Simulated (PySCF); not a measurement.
C3H8MgS (SMILES C[CH](C)[Mg][SH]), singlet, at a GFN2-xTB geometry (such geometries of metal compounds can be far from the true shape). Base run: PySCF with CAMB3LYP/6-31G, polarisability.

Here is a job for PySCF.
```python
from pyscf import gto, scf, dft
from pyscf.prop import polarizability

mol = gto.M(
    atom='''
Mg   -0.795936    0.878452   -0.090328
C    -0.739386   -1.017566   -1.043377
C    -0.728388   -2.035347    0.084767
C     0.576142   -1.047480   -1.803113
H    -1.563712   -1.240219   -1.729496
H    -0.524824   -3.040433   -0.297308
H     0.055954   -1.791596    0.809841
H    -1.690911   -2.059064    0.602938
H     0.557177   -0.356680   -2.650432
H     0.782224   -2.050659   -2.188832
H     1.404316   -0.770536   -1.141472
S     0.957481    1.421035    1.405204
H     0.561088    2.633550    1.765766
''',
    basis='6-31g',
    charge=0,
    spin=0,
    verbose=4,
)

mf = dft.RKS(mol)
mf.xc = 'camb3lyp'
mf.kernel()
alpha = mf.Polarizability().polarizability()[2, 2]
print('alpha_zz =', alpha)
```

Each row names what was changed in the base input (with any setting that the change needs).

```tsv
change	alpha_zz (bohr³)	basis functions	core-seconds (rough)
base	73.05	69	40
finite field (a.u.) = 0.005; conv_tol = 1e-11	73.11	69	60
basis = def2-SVP	75.50	118	60
functional = hf	67.12	69	1
basis = cc-pVDZ	77.10	118	90
functional = pbe	81.22	69	20
finite field (a.u.) = 2e-4; conv_tol = 1e-6	70.61	69	30
basis = 6-31+G*	83.58	114	90
basis = 6-31G*	[?]	[?]	60
functional = lda,vwn	[?]	69	10
finite field (a.u.) = 0.05; conv_tol = 1e-11	80.18	69	70
finite field (a.u.) = 2e-4; conv_tol = 1e-11	73.05	69	50
```

What belongs in the gaps?


- basis = 6-31G*, alpha_zz (bohr³): 75.02
- basis = 6-31G*, basis functions: 94
- functional = lda,vwn, alpha_zz (bohr³): 81.94

Finite-field rows take the second difference of the energy in a field along z; a small field with loose convergence shows SCF noise divided by the square of the field, and a large one adds hyperpolarisability.
